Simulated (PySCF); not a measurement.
FSi, SMILES F[Si] (connectivity only; charge and spin as stated), charge +1, multiplicity 1.

Geometry: PBE-D3(BJ)/def2-TZVPD.

Level of theory: PBE-D3(BJ)/def2-TZVPD run with PySCF 2.14.0.

Frequencies are harmonic and unscaled.

| mode | ν (cm⁻¹) | IR (km/mol) | moving atoms (share of kinetic energy) |
|---|---|---|---|
| 1 | 979 | 113.8 | F 60 %, Si 40 % |
